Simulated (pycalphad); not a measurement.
All values are pycalphad results on the COST 507 light-alloy database (1999) (1 atm), not direct measurements. These are 1990s assessments: newer ones move some temperatures and phases. Diffusion is slow at the low end, where real alloys seldom reach equilibrium.

### Question
How does the equilibrium phase assembly of Al-2.815Ta (wt.%) change on cooling from 1577 °C to 227 °C?

### Answer
```
T (°C)        phases above        phases below
------  ------------------  ------------------
1053.0              liquid  AL3M_D022 + liquid
660.9   AL3M_D022 + liquid     AL3M_D022 + fcc
```
Changes were sought between steps of 25 K, so a narrower field can be missed.

Database names, with the compositions (at.%) that they take in these runs: AL3M_D022: Al 75 Ta 25.
